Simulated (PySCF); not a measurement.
Gas-phase reaction: BF(OH)₂ + 3 BH + 2 F₂ ⇌ 5 HF + 2 B₂O

Energies from PySCF (xtb for GFN2), thermal terms from the rigid-rotor harmonic-oscillator model, ideal gas at 1 bar. † marks an energy on the PBE0/def2-TZVP geometry and frequencies; other levels use their own. MP2 freezes the core. All species are closed-shell singlets. B3LYP is the form with VWN-RPA correlation. BF(OH)₂: computed as isolated molecules; such fragments, hydroxides, amides, oligomers or adducts are transient or little studied in the gas. MP2 isn't extrapolated to the basis-set limit. Strong static correlation: B₂O.

PBE/def2-SVP gives ΔH°(298 K) = -1098 kJ.

Question: What do MP2/def2-TZVPP†, B3LYP/def2-TZVP†, GFN2-xTB give?

Answer: MP2/def2-TZVPP†: -1343 kJ; B3LYP/def2-TZVP†: -1238 kJ; GFN2-xTB: -904 kJ. For scale, ΔH°(298 K) is -1098 kJ at this level, -1267 kJ at ωB97M-V/def2-TZVP†, and runs from -1343 to -904 kJ over the 20 levels computed († marks an energy on the PBE0/def2-TZVP geometry).
